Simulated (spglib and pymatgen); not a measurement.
YbCuSb: hexagonal, a = 4.4541 Å, b = 4.4541 Å, c = 7.9840 Å, α = 90.00°, β = 90.00°, γ = 120.00°.

Q: Give the spacings of the planes (-2 3 3) and (2 -2 1) and the angle between them.

A: d(-2 3 3) = 1.279 Å, d(2 -2 1) = 1.875 Å, angle between normals 133.8°; both lie in the zone [9 8 -2].

Q: Give the spacings of the planes (2 -2 3) and (332) and the angle between them.

A: d(2 -2 3) = 1.562 Å, d(332) = 0.730 Å, angle between normals 83.8°; both lie in the zone [-13 5 12].

Q: Give the spacings of the planes (-2 1 2) and (2 0 -1) and the angle between them.

A: d(-2 1 2) = 1.945 Å, d(2 0 -1) = 1.875 Å, angle between normals 148.2°; both lie in the zone [-1 2 -2].

Structure: Materials Project mp-9439, relaxed with DFT. Worked out with spglib and pymatgen to 0.01 Å.
